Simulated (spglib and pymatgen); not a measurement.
```yaml
crystal:
  lattice:
    - [0.00000, 4.95559, 4.95559]
    - [4.95559, 0.00000, 4.95559]
    - [4.95559, 4.95559, 0.00000]
  atoms:
    - { symbol: Cs, position: [0.75000, 0.75000, 0.75000] }
    - { symbol: Cs, position: [0.25000, 0.25000, 0.25000] }
    - { symbol: Cs, position: [0.50000, 0.50000, 0.50000] }
    - { symbol: Y, position: [0.00000, 0.00000, 0.00000] }
    - { symbol: F, position: [0.78176, 0.21824, 0.21824] }
    - { symbol: F, position: [0.21824, 0.78176, 0.78176] }
    - { symbol: F, position: [0.21824, 0.78176, 0.21824] }
    - { symbol: F, position: [0.78176, 0.21824, 0.78176] }
    - { symbol: F, position: [0.21824, 0.21824, 0.78176] }
    - { symbol: F, position: [0.78176, 0.78176, 0.21824] }
```

### Question
Compute the reciprocal basis b1, b2, b3 (a_i·b_j = 2π δ_ij).

### Answer
rows in 1/Å:
```
-0.6339   0.6339   0.6339
 0.6339  -0.6339   0.6339
 0.6339   0.6339  -0.6339
```

Zone volume 1.019 Å⁻³.

### Question
Reduce the Γ-centred 6×6×6 Monkhorst–Pack mesh by symmetry and time reversal: how many points are left?

### Answer
16 of 216.

Structure: Materials Project mp-1113151, relaxed with DFT. (spglib and pymatgen; tolerance 0.01 Å.)
